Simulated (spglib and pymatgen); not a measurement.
**Ba$_{2}$NdIrO$_{6}$ in Fm-3m**

Space group Fm-3m (No. 225); a = b = c = 8.592 Å, α = β = γ = 90.00°

```tsv
atom	site	symmetry	x	y	z
Ba	8c	-43m	0.2500	0.2500	0.2500
Nd	4a	m-3m	0.0000	0.0000	0.0000
Ir	4b	m-3m	0.5000	0.5000	0.5000
O	24e	4m.m	0.0000	0.0000	0.2691
```

Decompose the zone-centre vibrations into irreducible representations and say which are IR or Raman active.

Point group m-3m, 10 atoms in the primitive cell, 30 modes. Γ = A1g + Eg + T1g + 2T2g + 5T1u + T2u. Acoustic: T1u. IR active: 4T1u. Raman active: A1g + Eg + 2T2g. Silent: T1g + T2u. (Labels as in phonopy's character tables, standard setting.)

Coordinates from mp-1079169 of the Materials Project (computed, not measured). By spglib and pymatgen, symprec 0.01 Å.
